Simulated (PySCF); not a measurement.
Gas-phase reaction: 2 Ge(CH₃)₄ ⇌ 2 CH₃GeH₃ + C₂H₆ + C₄H₆ (butadiene)

Computed with PySCF and rigid-rotor harmonic-oscillator thermochemistry at 1 bar. † marks an energy on the PBE0/def2-TZVP geometry and frequencies; other levels use their own. CCSD(T) freezes the core. 6-31G* has spherical d functions here. All species are closed-shell singlets. B3LYP is the form with VWN-RPA correlation. Ge: all electrons, no relativistic terms. CCSD(T) isn't extrapolated to the basis-set limit. The harmonic model lacks anharmonicity and excited electronic states, which grow with temperature; levels with a mode under 35 cm⁻¹ are left out. Internal rotation in Ge(CH₃)₄, CH₃GeH₃, C₂H₆, C₄H₆ (butadiene) is treated as a harmonic vibration of one conformer, which makes the entropy rough.

```tsv
level	ΔE electronic, kJ	ΔH°(298 K), kJ	ΔS°(298 K), J/K	ΔG°(1400 K), kJ
B3LYP/6-31G*	297	255	284	-110
CCSD(T)/def2-SVP†	303	265	287	-102
PBE/def2-TZVP†	335	297	287	-70
PBE0/def2-SVP†	346	309	287	-59
r2SCAN/def2-TZVP†	361	323	287	-44
ωB97X-V/def2-TZVP†	376	339	287	-29
```
ΔH° is lowest at B3LYP/6-31G* and highest at ωB97X-V/def2-TZVP†. No reference value is set beside these.
